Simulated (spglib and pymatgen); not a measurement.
```
CELL_PARAMETERS angstrom
     -2.21846     2.21846     5.07005
      2.21846    -2.21846     5.07005
      2.21846     2.21846    -5.07005
ATOMIC_POSITIONS crystal
  La 0.99840 0.99840 0.00000
  Ge 0.42502 0.42502 0.00000
  Ge 0.25922 0.75922 0.50000
  Ge 0.75922 0.25922 0.50000
  Ru 0.65914 0.65914 0.00000
```

**Question.** Compute the reciprocal basis b1, b2, b3 (a_i·b_j = 2π δ_ij).

**Answer.** rows in 1/Å:
```
0.0000  1.4161  0.6196
1.4161  0.0000  0.6196
1.4161  1.4161  0.0000
```

Zone volume 2.485 Å⁻³.

**Question.** Reduce the Γ-centred 14×14×14 Monkhorst–Pack mesh by symmetry and time reversal: how many points are left?

**Answer.** 244 of 2744.

**Question.** Which high-symmetry points and path would a band plot use?

**Answer.** One answer among several that fit: the path of Hinuma et al. (seekpath, lattice type tI2): Γ–X, X–P, P–N, N–Γ, Γ–M, M–S, S_0–Γ, X–R, G–M.

```csv
point,k1,k2,k3
Γ,0.0000,0.0000,0.0000
X,0.0000,0.0000,0.5000
P,0.2500,0.2500,0.2500
N,0.0000,0.5000,0.0000
M,0.5000,0.5000,-0.5000
S,0.2979,0.7021,-0.2979
S_0,-0.2979,0.2979,0.2979
R,-0.0957,0.0957,0.5000
G,0.5000,0.5000,-0.0957
```

Structure: Materials Project mp-1068387, relaxed with DFT. Analysis: spglib and pymatgen, 0.01 Å.
